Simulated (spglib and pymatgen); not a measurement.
**RbGaH$_{2}$ in Pnma**

Space group Pnma (No. 62); a = 7.412 Å, b = 4.484 Å, c = 9.449 Å, α = β = γ = 90.00°

```tsv
atom	site	symmetry	x	y	z
Rb	4c	.m.	0.1197	0.2500	0.1737
Ga	4c	.m.	0.0637	0.2500	0.5341
H	4c	.m.	0.2780	0.2500	0.4817
H	4c	.m.	0.1033	0.2500	0.7058
```

All H atoms are moved by 0.15 Å along [010], the rest is kept.

Q: What space group results, and how do the sites split?

A: Orthorhombic, point group mm2 (order 4, from 8), Pearson symbol oP16. (No energy is implied.) Sites in one of the equivalent settings:

Space group Pna2₁ (No. 33); a = 7.412 Å, b = 9.449 Å, c = 4.484 Å, α = β = γ = 90.00°

```csv
atom,site,symmetry,x,y,z
Rb,4a,1,0.1197,0.1737,0.2500
Ga,4a,1,0.0637,0.5341,0.2500
H,4a,1,0.2780,0.4817,0.2165
H,4a,1,0.1033,0.7058,0.2165
```

The structure is the DFT-relaxed one (GGA, GGA+U or r2SCAN) of Materials Project entry mp-974682. Worked out with spglib and pymatgen to 0.01 Å.
